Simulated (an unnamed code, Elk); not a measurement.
# Bonding as seen by X-rays: Li2ZnSn2

The structure of Li2ZnSn2 used here is made up (a known structure type with other elements) and was relaxed beforehand with PBEsol. The aim is the Fourier transform of its all-electron density, F(hkl), set beside the sum over free spherical atoms that refinements use.

Main program and level: Elk 11.2.3 (patched build); DFT, PBE, all-electron APW+lo, Dirac cores, scalar-relativistic bands, static density, no spin.

This account leaves out most program logs.

The structure was built from a prototype and need not be the compound's stable phase.

**1. The starting structure**

It takes space group C2/m (No. 12, monoclinic). Conventional cell: a = 9.214 Å, b = 4.216 Å, c = 5.789 Å, α = 90.00°, β = 116.30°, γ = 90.00°. Nearest to Sn lie 5 Li at 2.79 to 2.91 Å and 3 Zn at 2.92 to 3.03 Å and 2 Sn at 3.11 Å. Zn has 4 Li at 2.80 Å and 6 Sn at 2.92 to 3.03 Å nearest. Li has 5 Sn at 2.79 to 2.91 Å and 2 Zn at 2.80 Å and 2 Li at 2.87 Å nearest. Farther neighbours are not listed.

**2. Ground state and structure factors**

An all-electron density is needed, since X-rays see the cores too. Task 0 finds the density and task 195 Fourier-transforms it; tshift is off so that phases refer to the origin typed.

The input, elk.in:

```
tasks
  0
  195

xctype
  20

spinpol
  .false.

rgkmax
  7.0

gmaxvr
  14.0

lmaxo
  7

lmaxapw
  8

swidth
  0.002

tshift
  .false.

ramdisk
  .false.

hmaxvr
  5.5

maxscl
  120

epspot
  1e-06

sppath
  './'

avec
  10.16561103003 -3.98355048431 -2.77636313993
  10.16561103003 3.98355048431 -2.77636313993
  -4.95617858731 0.00000000000 9.75152854898

atoms
  3
  'Sn.in'
  2
  0.3518964968 0.3518964968 0.4985015413   0.000000 0.000000 0.000000
  0.6481035032 0.6481035032 0.5014984587   0.000000 0.000000 0.000000
  'Zn.in'
  1
  -0.0000000000 -0.0000000000 -0.0000000000   0.000000 0.000000 0.000000
  'Li.in'
  2
  0.6791105420 0.6791105420 0.0430810971   0.000000 0.000000 0.000000
  0.3208894580 0.3208894580 0.9569189029   0.000000 0.000000 0.000000

ngridk
  6 6 5
```

On the command line:

```bash
OMP_NUM_THREADS=4 elk
```

The job ended after 38 s (4 threads of Intel Xeon Platinum 8375C at 2.90GHz (Ice Lake), shared host; peak memory 0.24 GiB).

SFACRHO.OUT:

```text

h k l indices transformed by vhmat matrix:
   1.000000000       0.000000000       0.000000000    
   0.000000000       1.000000000       0.000000000    
   0.000000000       0.000000000       1.000000000    

      h      k      l  multipl.   |H|            Re(F)            Im(F)           |F|

      0      0      0      1   0.0000000       136.00000      0.16519585E-15   136.00000    
     -1     -1      1      2  0.64074211       52.093718     -0.29496898E-15   52.093718    
      0      0      1      2  0.77558457      -59.247472      0.22122674E-15   59.247472    
     -1     -1      0      2  0.80508433      -1.4330533      -0.0000000       1.4330533    
      1      0      0      4  0.88543514      -28.215723      -0.0000000       28.215723    
     -1      0      1      4  0.98283057       76.180239     -0.44245347E-15   76.180239    
      1      1     -2      2   1.1730315       2.2343727      0.29496898E-15   2.2343727    
      1      2     -1      4   1.1929525      -49.215318     -0.24058408E-14   49.215318    
     -2     -2      1      2   1.2312153       92.225487      -0.0000000       92.225487    
     -2     -2      2      2   1.2814842      -46.935322      0.14748449E-15   46.935322    
      0      1      1      4   1.3435392       70.677423     -0.58993796E-15   70.677423    
     -1     -2      2      4   1.4032168       100.73177      0.16223294E-14   100.73177    
      1      2      0      4   1.4423304       100.47649      0.14011027E-14   100.47649    
      1      1      1      2   1.4452799       43.836924     -0.54569262E-14   43.836924    
      1      0     -2      4   1.5332904      -26.794058      0.44245347E-15   26.794058    
      0      0     -2      2   1.5511691       102.14762     -0.10323914E-14   102.14762    
     -1      1      0      2   1.5772827       102.18064     -0.41602029E-16   102.18064    
      2      2      0      2   1.6101687      -41.319710      -0.0000000       41.319710
```

Elk indexes on the primitive cell of elk.in and gives |H| = 4π sin θ/λ in inverse bohr. Below, one row stands for each form hkl of the conventional cell (m members, Friedel mates merged), F is for one primitive cell and the density is static (no thermal factor). Free-atom factors are Waasmaier and Kirfel's, and R is Σm||F|−|F'||/Σm|F|.

```tsv
hkl	m	sin θ/λ (Å⁻¹)	abs F, DFT	neutral atoms	diff.
001	2	0.096	52.094	52.095	-0.001
2 0 -1	2	0.117	59.248	59.346	-0.099
200	2	0.121	1.433	1.219	+0.214
110	4	0.133	28.216	27.953	+0.262
1 1 -1	4	0.148	76.180	76.245	-0.065
2 0 -2	2	0.176	2.234	2.273	-0.038
111	4	0.179	49.215	49.122	+0.094
201	2	0.185	92.225	92.456	-0.230
002	2	0.193	46.935	46.806	+0.130
3 1 -1	4	0.202	70.677	71.003	-0.326
1 1 -2	4	0.211	100.732	101.144	-0.412
310	4	0.217	100.477	100.859	-0.382
4 0 -1	2	0.217	43.837	44.093	-0.256
3 1 -2	4	0.231	26.794	26.815	-0.020
4 0 -2	2	0.233	102.148	102.705	-0.557
020	2	0.237	102.181	102.595	-0.414
400	2	0.242	41.320	41.291	+0.029
112	4	0.255	26.831	26.942	-0.111
021	4	0.256	41.229	41.576	-0.347
2 0 -3	2	0.259	82.011	82.332	-0.322
2 2 -1	4	0.264	48.400	48.299	+0.101
220	4	0.266	1.111	1.027	+0.084
```

**3. The highest occupied states alone**

An energy window below the Fermi level keeps the highest occupied states, to see at which angles they scatter; shallow core shells can lie inside it and anion s states outside. No new self-consistency is needed.

elk.in: that of step 2 with these lines changed.

```diff
@@ -1,3 +1,2 @@
 tasks
-  0
   195
@@ -40,2 +39,5 @@
 
+wsfac
+  -0.259880 0.481120
+
 sppath
```

On the command line:

```bash
OMP_NUM_THREADS=4 elk
```

The job ended after 8.6 s (4 threads; peak memory 0.16 GiB).

States within 12 eV below the Fermi level hold 22.00 electrons; any levels below the window count with the cores. Their amplitudes can exceed the total, where window and core parts have opposite phase:

```tsv
hkl	sin θ/λ (Å⁻¹)	abs F, window	abs F, all
001	0.096	11.320	52.094
2 0 -1	0.117	7.066	59.248
200	0.121	8.463	1.433
110	0.133	7.564	28.216
1 1 -1	0.148	9.969	76.180
2 0 -2	0.176	7.950	2.234
111	0.179	7.247	49.215
201	0.185	8.435	92.225
002	0.193	7.205	46.935
3 1 -1	0.202	7.539	70.677
```

**4. Another functional**

The difference from free atoms is small, so it is set against the change that LDA (Perdew-Wang) makes.

elk.in: that of step 3 with these lines changed.

```diff
@@ -1,2 +1,3 @@
 tasks
+  0
   195
@@ -4,3 +5,3 @@
 xctype
-  20
+  3
 
@@ -39,5 +40,2 @@
 
-wsfac
-  -0.259880 0.481120
-
 sppath
```

On the command line:

```bash
OMP_NUM_THREADS=4 elk
```

The job ended after 29 s (4 threads; peak memory 0.2 GiB).

Against the first run R = 0.05 %; the largest change is -0.078 at 4 2 -2.

**5. A coarser k-mesh**

About half the k-points along each axis test the sampling.

elk.in: that of step 4 with these lines changed.

```diff
@@ -5,3 +5,3 @@
 xctype
-  3
+  20
 
@@ -63,2 +63,2 @@
 ngridk
-  6 6 5
+  3 3 2
```

On the command line:

```bash
OMP_NUM_THREADS=4 elk
```

The job ended after 18 s (4 threads; peak memory 0.24 GiB; 35 s of CPU time).

Against the first run R = 0.01 %; the largest change is +0.051 at 2 0 -1.

**6. Settings against the effect**

```tsv
run	R against the first run (%)	R against neutral atoms, low angle (%)	wall time
PBE, rgkmax 7	0.00	0.40	38 s
LDA (Perdew-Wang)	0.05	0.41	29 s
k-mesh 3×3×2	0.01	0.39	18 s
```

**7. What came out**

| Property | Result |
| --- | --- |
| R against neutral atoms, sin θ/λ < 0.3 Å⁻¹ | 0.40 % |
| R against neutral atoms, 0.3 to 0.53 Å⁻¹ | 0.16 % |

Independent neutral atoms miss the calculated amplitudes by R = 0.40 % below 0.3 Å⁻¹ and 0.16 % from there to 0.53 Å⁻¹; by shells, 0.30 % below 0.15 Å⁻¹ (5 forms), 0.42 % 0.15 to 0.3 (26 forms), 0.16 % 0.3 to 0.45 (64 forms), 0.14 % above 0.45 (54 forms). Bonding, aspherical density and the tables' own atoms all enter these figures, and the runs don't part them. The largest change of an amplitude is -0.56 electrons, at 4 0 -2. Weak lines can change much in proportion: 200 goes from 1.22 to 1.43. The window's part falls from 22.0 electrons at the origin to at most 3.21 between 0.45 and 0.53 Å⁻¹, where compact states inside the window still scatter. Below 0.3 Å⁻¹ the changes that finished (LDA (Perdew-Wang) and k-mesh 3×3×2) move F by R = 0.04 % at most, against the 0.40 % that separates it from free atoms. The basis has no finished test. Part of the difference isn't bonding: the tables are fits to free atoms and ions calculated by other methods than this functional. Thermal motion, anomalous dispersion and extinction are left out.

[Logs are printed without paths, hosts, clocks, repeated set-up lines and the standing remarks that a program may print on its own settings, such as how far it seeks lower states.]

[Hosts, paths, dates, database ids (printed as entryN), source tags and the programs' standing remarks are cut or masked in the printed files.]
